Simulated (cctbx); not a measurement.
# Absolute structure of GdTl9Cd3

Space group R32 (no. 155), a = 8.8620 Å, b = 8.8620 Å, c = 32.5020 Å, α = 90.00°, β = 90.00°, γ = 120.00°.

```csv
atom,mult.,x,y,z,Ueq (Å²)
Tl1,6,2/3,1/3,0.9487,0.0022
Tl2,6,0,0,0.7180,0.0033
Tl3,6,0,0,0.9498,0.0026
Tl4,9,0.6709,0.6709,0,0.0029
Tl5,9,0.4611,0.1278,5/6,0.0022
Tl6,18,0.6634,0.9988,0.9025,0.0019
Gd1,6,0,0,0.8342,0.0020
Cd1,18,0.6575,0.6719,0.9139,0.0043
```

This is a model crystal, built by substitution and not relaxed, with assumed displacement parameters.

Data sets are simulated with cctbx and refined with Bijvoet mates kept apart; Flack x is then fitted as the share of an inverted twin with the atoms fixed, Hooft y from the Bijvoet differences. The group has rotations alone, so the crystal has a hand.

Untwinned crystal. What Flack and Hooft values should come out?

| λ (Å) | extinction (unmodelled) | d min (Å) | top counts | error (%) | model | R1 | Flack x | s.u. | Hooft y | s.u. | pairs |
| --- | --- | --- | --- | --- | --- | --- | --- | --- | --- | --- | --- |
| 0.71073 | 0 | 0.77 | 40000 | 4 | as given | 0.0119 | 0.020 | 0.008 | 0.017 | 0.006 | 463 |
| 0.71073 | 0 | 0.77 | 40000 | 4 | inverted | 0.0569 | 0.983 | 0.009 | 1.010 | 0.007 | 463 |
| 1.54184 | 0 | 0.83 | 40000 | 1.5 | as given | 0.0083 | 0.003 | 0.006 | 0.012 | 0.005 | 362 |

With Mo Kα, x is within 3 s.u. of 0, so the hand is right. With Cu Kα, x is within 3 s.u. of 0, so the hand is right. Inverting the model turns x into about 1 − x.

A further crystal gives:

| λ (Å) | extinction (unmodelled) | d min (Å) | top counts | error (%) | model | R1 | Flack x | s.u. | Hooft y | s.u. | pairs |
| --- | --- | --- | --- | --- | --- | --- | --- | --- | --- | --- | --- |
| 1.54184 | 0.1 | 0.83 | 5000 | 4 | as given | 0.0309 | 0.33 | 0.02 | 0.308 | 0.016 | 362 |

**Question.** What is it?

It was simulated as an inversion twin with a fraction 0.3 of the inverted domain. Flack x is over 3 s.u. from both 0 and 1 and reads that fraction.

Wall times in the study that this comes from, which may hold more runs than are used here (cctbx, GdTl9Cd3), all on 1 thread of Arm Neoverse N1, shared host:

| run | runs | wall time |
| --- | --- | --- |
| simulated reflections | 3 | 0.5 to 0.68 s each |
| refinement | 3 | 0.6 to 0.68 s each |
| refinement (altered settings) | 1 | 0.67 s |

[Logs are printed without paths, hosts, clocks, repeated set-up lines and the standing remarks that a program may print on its own settings, such as how far it seeks lower states.]
